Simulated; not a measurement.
DFT, PBE, plane waves, the program's default PAW files: Te2Mo, long cell, atoms displaced (from the phase in space group 187, mp-1023935) (Mo2Te4), 6 atoms. Basis and mesh were picked for this test and aren't claimed converged.

```
Quantity                                                   Result
------------------------------  ---------------------------------
cell                            3.56, 3.56, 35.05 Å; 90, 90, 120°
distance to the nearest atom                       2.68 to 2.74 Å
task                                                 single point
k mesh                                                      6×6×1
hamiltonian.xc                                                pbe
kind of files                                                 paw
scf.occupations.method                                fermi_dirac
scf.occupations.width                                     0.05 eV
output.forces                                                true
binding of workers (--pin)                                    off
k-point pools (--kpoint-pools)                                  1
memory maximum (--max-ram)                                   8GiB
accuracy                                         medium (default)
basis.precision                                    auto (default)
basis.xc_grid                                         2 (default)
scf.eigensolver.kind                               auto (default)
scf.convergence.dr2_threshold                     1e-07 (default)
scf.lower_state_search                            light (default)
k-points after symmetry                                        20
bands at the start                                             52
electrons                                                      92
plane waves at Γ                                             7419
cutoff (eV)                                                   420
FFT grid                                                24×24×240
symmetry operations                                             1
```

Settings of this run: scf.mixing.algorithm = auto, scf.mixing.preconditioner = kerker, scf.algorithm = auto; 4 threads.

```
iteration  dr2 (eV)    Hψ
---------  --------  ----
1           1.27e-2  4180
2           4.41e-3  1999
3           3.91e-3  1481
4           3.35e-4  1194
5           1.95e-4  1311
6           1.70e-4  1083
7           1.58e-4  1167
8           8.35e-5  1158
9           4.37e-5  1216
10          2.42e-5  1253
11          1.22e-5  1272
12          4.79e-6  1297
13          2.71e-6  1297
14          1.23e-6  1312
15          7.20e-7  1379
16          6.09e-7  1268
17          5.41e-7  1206
18          4.62e-7  1240
19          3.61e-7  1212
20          2.37e-7  1271
21          2.06e-7  1146
22          1.70e-7  1200
23          1.36e-7  1146
24          1.16e-7  1160
25          9.05e-8  2754
```

It converged after 25 SCF iterations (all cycles of the run, searches included).

**Question.** The cycle is slow. Which setting should be changed?

**Answer.** Several could match; the one computed here: scf.mixing.preconditioner = auto (default) (9 SCF iterations (all cycles of the run, searches included)) or scf.mixing.preconditioner = resta (9 SCF iterations (all cycles of the run, searches included)) or scf.mixing.preconditioner = none (11 SCF iterations (all cycles of the run, searches included)) or scf.mixing.preconditioner = local_kerker (11 SCF iterations (all cycles of the run, searches included)) or scf.mixing.preconditioner = kerker_dos (11 SCF iterations (all cycles of the run, searches included)) or scf.mixing.preconditioner = ldos (11 SCF iterations (all cycles of the run, searches included)), all else kept. The other changes of this size gave: scf.mixing.algorithm = broyden (28). With more settings changed, the fewest of all runs of this system: scf.mixing.preconditioner = auto (default), scf.algorithm = direct_min (6). The first change moves the result by: energy under 0.001 meV/atom, forces (largest component) 0.064 meV/Å. Counts are of single runs.

Keys are those of the program.
